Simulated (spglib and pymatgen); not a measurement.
Space group Pmma (No. 51); a = 8.743 Å, b = 4.276 Å, c = 7.505 Å, α = β = γ = 90.00°

```
atom  site  symmetry       x       y       z
----  ----  --------  ------  ------  ------
Yb      2e       mm2  0.2500  0.0000  0.4006
In      4j       .m.  0.0630  0.5000  0.6846
In      2a     .2/m.  0.0000  0.0000  0.0000
In      2f       mm2  0.2500  0.5000  0.0681
Rh      2e       mm2  0.7500  0.0000  0.1969
```

The cell is strained by -2 % along [001]; perpendicular directions and fractional coordinates are kept.

Q: Which space group has the crystal after this change?

A: Orthorhombic, point group mmm (order 8, from 8), Pearson symbol oP12. Geometry alone; nothing is said of energy. Sites in one of the equivalent settings:

Space group Pmma (No. 51); a = 8.7430 Å, b = 4.2756 Å, c = 7.3552 Å, α = β = γ = 90.00°

| atom | site | symmetry | x | y | z |
|---|---|---|---|---|---|
| Yb | 2e | mm2 | 0.2500 | 0.0000 | 0.4006 |
| In | 4j | .m. | 0.0630 | 0.5000 | 0.6846 |
| In | 2a | .2/m. | 0.0000 | 0.0000 | 0.0000 |
| In | 2f | mm2 | 0.2500 | 0.5000 | 0.0681 |
| Rh | 2e | mm2 | 0.7500 | 0.0000 | 0.1969 |

The structure is the DFT-relaxed one (GGA, GGA+U or r2SCAN) of Materials Project entry mp-672274. By spglib and pymatgen, symprec 0.01 Å.
